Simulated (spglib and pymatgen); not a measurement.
Space group Pnma (No. 62); a = 7.0811 Å, b = 4.4184 Å, c = 7.7282 Å, α = β = γ = 90.00°

```json
[
 {"atom": "Er", "site": "4c", "symmetry": ".m.", "x": "0.0082", "y": "0.2500", "z": "0.6991"},
 {"atom": "Al", "site": "4c", "symmetry": ".m.", "x": "0.1752", "y": "0.2500", "z": "0.0775"},
 {"atom": "Au", "site": "4c", "symmetry": ".m.", "x": "0.2847", "y": "0.2500", "z": "0.4053"}
]
```

The cell is strained by -2 % along [110]; perpendicular directions and fractional coordinates are kept.

Problem. What space group results, and how do the sites split?

Solution. Monoclinic, point group 2/m (order 4, from 8), Pearson symbol mP12. (No energy is implied.) Sites in one of the equivalent settings:

Space group P2₁/c (No. 14); a = 4.3938 Å, b = 7.7282 Å, c = 6.9794 Å, α = γ = 90.00°, β = 91.04°

```csv
atom,site,symmetry,x,y,z
Er,4e,1,0.2500,0.3009,0.0082
Al,4e,1,0.2500,0.9225,0.1752
Au,4e,1,0.7500,0.0947,0.2153
```

Coordinates from mp-1102155 of the Materials Project (computed, not measured). Analysis: spglib and pymatgen, 0.01 Å.
